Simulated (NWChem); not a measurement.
```csv
,SMILES,formula,geometry optimised at
A,O[B](Cl)[GeH3],BGeH4OCl,PBE-D3(BJ)/def2-SVP
B,[BeH][CH](C)C,C3H8Be,PBE-D3(BJ)/def2-SVP
C,[F][Sn][Cl],"SnClF, singlet",PBE0/def2-SVP
D,[Cl][Ca][SH],CaHSCl,PBE0/def2-SVP
```

### Question
Rank by static isotropic polarisability, lowest first, as NWChem gives it at PBE/def2-SVPD; def2 core potentials past Kr. Flexible species stand in one conformer each, which need not be the lowest.

### Answer
C (55.7 bohr³), B (58.5 bohr³), A (70.0 bohr³), D (72.9 bohr³)
